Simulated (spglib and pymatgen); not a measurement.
Ce5AgSn3 in P6₃/mcm

Space group P6₃/mcm (No. 193); a = 9.5434 Å, b = 9.5434 Å, c = 6.5634 Å, α = 90.00°, β = 90.00°, γ = 120.00°

```tsv
atom	site	symmetry	x	y	z
Ce	6g	m2m	0.2855	0.2855	0.7500
Ce	4d	3.2	0.3333	0.6667	0.0000
Ag	2b	-3.m	0.0000	0.0000	0.0000
Sn	6g	m2m	0.3708	0.3708	0.2500
```

Task: Expand the sites to the full conventional cell.

Result: 18 atoms, in fractional coordinates:

```csv
atom,x,y,z
Ce,0.0000,0.2855,0.2500
Ce,0.0000,0.7145,0.7500
Ce,0.2855,0.0000,0.2500
Ce,0.2855,0.2855,0.7500
Ce,0.7145,0.0000,0.7500
Ce,0.7145,0.7145,0.2500
Ce,0.3333,0.6667,0.0000
Ce,0.3333,0.6667,0.5000
Ce,0.6667,0.3333,0.0000
Ce,0.6667,0.3333,0.5000
Ag,0.0000,0.0000,0.0000
Ag,0.0000,0.0000,0.5000
Sn,0.0000,0.3708,0.7500
Sn,0.0000,0.6292,0.2500
Sn,0.3708,0.0000,0.7500
Sn,0.3708,0.3708,0.2500
Sn,0.6292,0.0000,0.2500
Sn,0.6292,0.6292,0.7500
```

Structure: Materials Project mp-1213880, relaxed with DFT. Worked out with spglib and pymatgen to 0.01 Å.
